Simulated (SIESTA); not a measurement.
Troubleshooting SIESTA: a failed run on MoTe2 (P1, 6 atoms in the cell). The aim is a self-consistent single point with DFT, GGA PBE, numerical atomic orbitals TZP, PseudoDojo PBE standard norm-conserving potentials (rewritten from UPF to PSML).

Cell that was meant: a = 3.5200 Å, b = 3.5200 Å, c = 13.9600 Å, α = 90.00°, β = 90.00°, γ = 120.00°.

Part of the input:

```
OccupationMPOrder            0
ElectronicTemperature        0.01 eV

MaxSCFIterations             3
SCF.MustConverge             false
SCF.Mixer.Method             Broyden
SCF.Mixer.Weight             0.2
SCF.Mixer.History            6
```

The program printed (abridged):

```
        iscf     Eharris(eV)        E_KS(eV)     FreeEng(eV)     dDmax    Ef(eV) dHmax(eV)
   scf:    1   -15157.062099   -15204.242574   -15204.242574  1.058953 -1.891278 19.764604
   scf:    2   -15200.875285   -15220.742355   -15220.742355  0.214229 -3.449568  5.847098
   scf:    3   -15224.989957   -15225.079302   -15225.079302  0.126553 -2.976749  2.387558
SCF_NOT_CONV: SCF did not converge  in maximum number of steps.
SCF_NOT_CONV: SCF did not converge  in maximum number of steps.
Geom step, scf iteration, dDmax, dHmax:    0     3      0.126553     0.175482
Geom step, scf iteration, dDmax, dHmax:    0     3      0.126553     0.175482

Using DM_out to compute the final energy and forces

   [... lines left out ...]
siesta: FreeEng =    -15225.079302
siesta: Cell volume =        149.796380 Ang**3
siesta:          48.09198470         22.19200126  kBar
   [... lines left out ...]
   5 13.889   1.920  -0.042   0.288   0.153   1.958   1.952   1.961   0.316
              0.327   0.321   0.851   0.676   0.976   0.710   0.864  -0.123

             -0.193  -0.191  -0.185  -0.127   0.203   0.453   0.198   0.413

              0.210
   6 13.894   1.919  -0.041   0.290   0.152   1.957   1.952   1.961   0.314
              0.326   0.322   0.848   0.666   0.976   0.718   0.870  -0.122

             -0.196  -0.192  -0.184  -0.129   0.202   0.468   0.200   0.404

              0.213

mulliken: Qtot =       92.000

Mulliken Atomic Populations:
Atom #   charge [q] valence [e]  Species
     1    -0.073837   16.073837  Te
     2    -0.044339   16.044339  Te
     3    -0.065939   16.065939  Te
     4    -0.032666   16.032666  Te
     5     0.110637   13.889363  Mo
     6     0.106143   13.893857  Mo
 Total     0.000000
```

Question: Diagnose the run.

Answer: The fault is an iteration limit that is too low, with the stop on failure switched off. The program then goes on with a density that is not self-consistent. To fix it, raise the limit and let the run stop on failure. The run ended unconverged after 3 iterations.

An input that runs soundly differs in these lines (not the only fix; some lines may just follow from the change or write a value another way):
```diff
-MaxSCFIterations             3
-SCF.MustConverge             false
+MaxSCFIterations             150
```

With that input, the run converged in 18 iterations: free energy E − TS -15225.6086 eV; top of the valence band (on the code's own zero) -3.63 eV; gap on the k-point mesh 0.72 eV; pressure 4.47 GPa; largest force (vector length) 1.124 eV/Å (DFT, GGA PBE, numerical atomic orbitals TZP, PseudoDojo PBE standard norm-conserving potentials (rewritten from UPF to PSML)).

On the sound input: the starting cell has typed, rounded lattice constants, without a prior relaxation at this level. Its atoms were displaced at random from the sites of space group no. 194. Spin-orbit coupling is off. Values carry the incompleteness of an atom-centred basis. With a pressure of about 4 GPa the cell is away from its equilibrium volume at this level. Forces in this geometry exceed 1 eV/Å.
